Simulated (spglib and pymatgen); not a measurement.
The cell below is in an arbitrary setting: basis, origin, orientation and order of atoms are not standard.

```
Cs2LiLaCl6
1.0
    0.00000    10.85475     0.00000
    5.42738     0.00000     5.42738
   10.85475     5.42738     5.42738
Cl Cs La Li
6 2 1 1
Direct
  0.57306   0.70766   0.83639
  0.57306   0.73230   0.32407
  0.06074   0.19534   0.34871
  0.06074   0.70766   0.83639
  0.57306   0.21998   0.32407
  0.06074   0.68302   0.34871
  0.56690   0.20766   0.83639
  0.06690   0.20766   0.83639
  0.31690   0.70766   0.83639
  0.81690   0.70766   0.83639
```

Task: Reduce this cell to its standard setting and name the space group.

Result: Cubic, point group m-3m, Pearson symbol cF40; the primitive cell holds 10 atoms. Sites, in one of the equivalent choices of origin:

Space group Fm-3m (No. 225); a = b = c = 10.855 Å, α = β = γ = 90.00°

```
atom  site  symmetry       x       y       z
----  ----  --------  ------  ------  ------
Cs      8c      -43m  0.2500  0.2500  0.2500
Li      4b      m-3m  0.5000  0.5000  0.5000
La      4a      m-3m  0.0000  0.0000  0.0000
Cl     24e      4m.m  0.0000  0.0000  0.2562
```

The structure is the DFT-relaxed one (GGA, GGA+U or r2SCAN) of Materials Project entry mp-1112681. Analysis: spglib and pymatgen, 0.01 Å.
